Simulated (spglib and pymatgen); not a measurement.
# LiMnPO$_{4}$ structure problem

Space group Pnma (No. 62); a = 10.594 Å, b = 6.179 Å, c = 4.792 Å, α = β = γ = 90.00°

```csv
atom,site,symmetry,x,y,z
Li,4a,-1,0.0000,0.0000,0.0000
Mn,4c,.m.,0.2188,0.7500,0.4725
P,4c,.m.,0.0921,0.2500,0.4104
O,4c,.m.,0.0966,0.2500,0.7314
O,4c,.m.,0.4557,0.2500,0.2100
O,8d,1,0.1611,0.0495,0.2775
```

Primitive lattice vectors (Å):
```
10.5942   0.0000   0.0000
 0.0000   6.1786   0.0000
 0.0000   0.0000   4.7920
```

Question: Give the reciprocal lattice vectors (with 2π) and the volume of the Brillouin zone.

Answer: rows in 1/Å:
```
0.5931  0.0000  0.0000
0.0000  1.0169  0.0000
0.0000  0.0000  1.3112
```

Zone volume 0.7908 Å⁻³.

Question: Reduce the Γ-centred 2×4×5 Monkhorst–Pack mesh by symmetry and time reversal: how many points are left?

Answer: 18 of 40.

The structure is the DFT-relaxed one (GGA, GGA+U or r2SCAN) of Materials Project entry mp-18997. Analysis: spglib and pymatgen, 0.01 Å.
